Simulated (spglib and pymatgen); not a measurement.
Film: Ce3Ga, Pm-3m (No. 221), a = b = c = 4.6955 Å, α = β = γ = 90.00°.

Substrate: ZnO, P6₃mc (No. 186), a = b = 3.2373 Å, c = 5.2221 Å, α = β = 90.00°, γ = 120.00°; face (100).

**Question.** Find a small coincidence cell for low-index faces of Ce3Ga on ZnO (100), and its misfit.

**Answer.** This is not unique; one that fits is lattice matching after Zur and McGill, cells up to 250 Å², about 3 % in length and 1 % in angle, strain as put on the film; geometry alone, chemistry at the interface ignored.

```tsv
film face	film meshes	substrate meshes	area (Å²)	side 1 (Å)	side 2 (Å)	angle (°)	strain 1 (%)	strain 2 (%)
(001)	8	10	169.1	6.47	26.11	90.0	-2.5	-1.7
(110)	8	14	236.7	6.47	36.55	90.0	-2.5	-2.7
(111)	none	–	–	–	–	–	–	–
(211)	3	10	169.1	8.32	20.33	89.3	+2.3	+2.0
```

ZnO: The structure is the DFT-relaxed one (GGA, GGA+U or r2SCAN) of Materials Project entry mp-2133.

The structure is the DFT-relaxed one (GGA, GGA+U or r2SCAN) of Materials Project entry mp-19920. Worked out with spglib and pymatgen to 0.01 Å.
